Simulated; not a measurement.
Input for the program: R-MP2/aug-cc-pV(D+d)Z on C2H6O (SMILES CCO) with ghost functions, monomers drawn apart or pushed together. Files ending in .json are basis or fitting sets from the Basis Set Exchange.

Input for the program:
```yaml
crystal:
  periodic: [false, false, false]
  atoms:
    - {symbol: C, position_ang: [0.98159731, -1.07800664, 4.70597029]}
    - {symbol: C, position_ang: [1.46566289, 0.29218787, 4.26632018]}
    - {symbol: O, position_ang: [0.41563743, 1.11247715, 3.75641206]}
    - {symbol: H, position_ang: [1.81924624, -1.69087149, 5.04670225]}
    - {symbol: H, position_ang: [0.48269133, -1.59267208, 3.88411875]}
    - {symbol: H, position_ang: [0.27423509, -0.99422969, 5.53597218]}
    - {symbol: H, position_ang: [1.97767525, 0.80088863, 5.09233237]}
    - {symbol: H, position_ang: [2.18049506, 0.20097118, 3.44728837]}
    - {symbol: H, position_ang: [-0.29093499, 1.14656797, 4.41060912]}
basis:
  gaussian:
    orbitals: aug-cc-pV_D+d_Z.json
    ghost_atoms:
      - {symbol: P, position_ang: [-1.22944750, -0.43334522, -0.01104997]}
      - {symbol: H, position_ang: [-1.35323290, -0.60551934, -1.41685181]}
      - {symbol: H, position_ang: [-1.47898458, 0.95846039, -0.06293821]}
      - {symbol: H, position_ang: [0.17714170, -0.27840521, -0.06455980]}
magnetization: {spin_polarized: false}
correlation: {method: mp2, electrons: outside_noble_gas}
scf: {lower_state_search: off}
```

Program output:

```
Functional definition: HF
[...]
these checks for a lower state are left out or cut short: stability, starts, cluster_reference, orbital_swaps, neighbouring_geometries, increment
integrals: 0.26 GiB planned
1626 factors; integrals over basis functions are off by at most 1.2e-3 eV
mean field: 0.47 GiB planned
mean field evaluation 1: about -4190.3755 eV, gradient 3.6e1 eV
mean field evaluation 2: about -4190.3758 eV, gradient 3.6e1 eV
mean field evaluation 4: about -4193.3813 eV, gradient 3.6e0 eV
mean field evaluation 8: about -4193.4204 eV, gradient 1.8e-4 eV
mean field -4193.42041372 eV, -154.1053578019 hartree, gradient 2.1e-6 eV, S^2 0.000000; 0 other end points of the search recorded, 0 dependent functions left out
3 core orbitals not correlated
reference -4193.42041372 eV, -154.1053578019 hartree; 10, 10 occupied and 169, 169 virtual orbitals, 1626 factors
second order -13.81666074 eV of doubles, -0.00000000 eV of singles
Total energy: -4207.23707447 eV, -154.6131107190 hartree
Checks for a lower state left out: stability, starts, cluster_reference, orbital_swaps, neighbouring_geometries, increment
```

The run converged.

Cost: roughly 7 core-seconds.
